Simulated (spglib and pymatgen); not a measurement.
Space group Pmmm (No. 47); a = 4.877 Å, b = 4.887 Å, c = 9.748 Å, α = 90.00°, β = 90.00°, γ = 90.00°

```json
[
 {"atom": "La", "site": "2q", "symmetry": "mm2", "x": "0.0000", "y": "0.0000", "z": "0.2448"},
 {"atom": "Sn", "site": "1e", "symmetry": "mmm", "x": "0.0000", "y": "0.5000", "z": "0.0000"},
 {"atom": "Sn", "site": "1d", "symmetry": "mmm", "x": "0.5000", "y": "0.0000", "z": "0.5000"},
 {"atom": "Sn", "site": "1b", "symmetry": "mmm", "x": "0.5000", "y": "0.0000", "z": "0.0000"},
 {"atom": "Pb", "site": "2t", "symmetry": "mm2", "x": "0.5000", "y": "0.5000", "z": "0.2477"},
 {"atom": "Pb", "site": "1g", "symmetry": "mmm", "x": "0.0000", "y": "0.5000", "z": "0.5000"}
]
```

Task: Expand the sites to the full conventional cell.

Result: 8 atoms, in fractional coordinates:

```tsv
atom	x	y	z
La	0.0000	0.0000	0.2448
La	0.0000	0.0000	0.7552
Sn	0.0000	0.5000	0.0000
Sn	0.5000	0.0000	0.5000
Sn	0.5000	0.0000	0.0000
Pb	0.5000	0.5000	0.2477
Pb	0.5000	0.5000	0.7523
Pb	0.0000	0.5000	0.5000
```

The structure is the DFT-relaxed one (GGA, GGA+U or r2SCAN) of Materials Project entry mp-1223431. By spglib and pymatgen, symprec 0.01 Å.
